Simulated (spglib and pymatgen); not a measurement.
```yaml
crystal:
  lattice:
    - [2.55708, -4.43218, 0.00000]
    - [2.55708, 4.43218, 0.00000]
    - [0.00000, 0.00000, 4.14443]
  atoms:
    - { symbol: Ce, position: [0.50000, 0.50000, 0.00000] }
    - { symbol: Ga, position: [0.00000, 0.00000, 0.50000] }
    - { symbol: Cu, position: [0.17008, 0.82992, 0.00000] }
    - { symbol: Cu, position: [0.82992, 0.17008, 0.00000] }
    - { symbol: Cu, position: [0.00000, 0.50000, 0.50000] }
    - { symbol: Cu, position: [0.50000, 0.00000, 0.50000] }
```

Compute the reciprocal basis b1, b2, b3 (a_i·b_j = 2π δ_ij).

rows in 1/Å:
```
 1.2286  -0.7088   0.0000
 1.2286   0.7088   0.0000
 0.0000   0.0000   1.5161
```

Zone volume 2.640 Å⁻³.

How many irreducible k-points remain of a Γ-centred 10×10×12 mesh, with time reversal?

217 of 1200.

Structure: Materials Project mp-1226702, relaxed with DFT. Worked out with spglib and pymatgen to 0.01 Å.
